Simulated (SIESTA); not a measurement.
Band structure of IrRu (P1, 2 atoms in the cell).

```
IrRu
1.0
    2.72491     0.00000     0.00000
   -1.36245     2.35984     0.00000
    0.00000     0.00000     4.33070
Ru Ir
1 1
Cartesian
  1.29171   0.79583   0.01869
  0.07075  -0.00922   2.14666
```

Method: GGA PBEsol, numerical atomic orbitals TZP, PseudoDojo PBEsol standard norm-conserving potentials (rewritten from UPF to PSML) (SIESTA).

Settings: XC.functional = GGA; XC.authors = PBEsol; potentials = PseudoDojo PBEsol standard; PAO.BasisSize = TZP; PAO.EnergyShift = 0.01 Ry; MeshCutoff = 400 Ry; kgrid.MonkhorstPack = 11 11 6; OccupationFunction = FD; ElectronicTemperature = 136 meV; MaxSCFIterations = 150; SCF.Mixer.Method = Broyden; SCF.Mixer.Weight = 0.25; SCF.Mixer.History = 6; SCF.DM.Tolerance = 1.0E-05.

The starting cell comes from a database of computed structures (which also holds hypothetical and non-ambient phases and stackings), without a prior relaxation at this level. Its atoms were displaced at random from the sites of space group no. 187. Spin-orbit coupling is off. Spin polarisation is off. Values carry the incompleteness of an atom-centred basis.

Levels in eV from the Fermi level, bands 13 to 18:
| point | 13 | 14 | 15 | 16 | 17 | 18 |
|---|---|---|---|---|---|---|
| Γ | -3.14 | -2.52 | -2.34 | -2.15 | -1.57 | 0.17 |
| M | -3.25 | -3.04 | -2.33 | 0.77 | 1.27 | 1.53 |
| K | -4.02 | -3.15 | -1.67 | 0.27 | 0.51 | 0.83 |
| A | -3.80 | -3.34 | -3.15 | -2.99 | -0.38 | -0.03 |
| L | -1.98 | -1.27 | -0.15 | 0.36 | 0.95 | 1.39 |
| H | -4.03 | -2.96 | -1.91 | -1.52 | 0.56 | 0.84 |

Bands cross the Fermi level along this path, so the cell is metallic at this level.

Higher empty bands are left out: an atom-centred basis made for the valence describes them poorly.
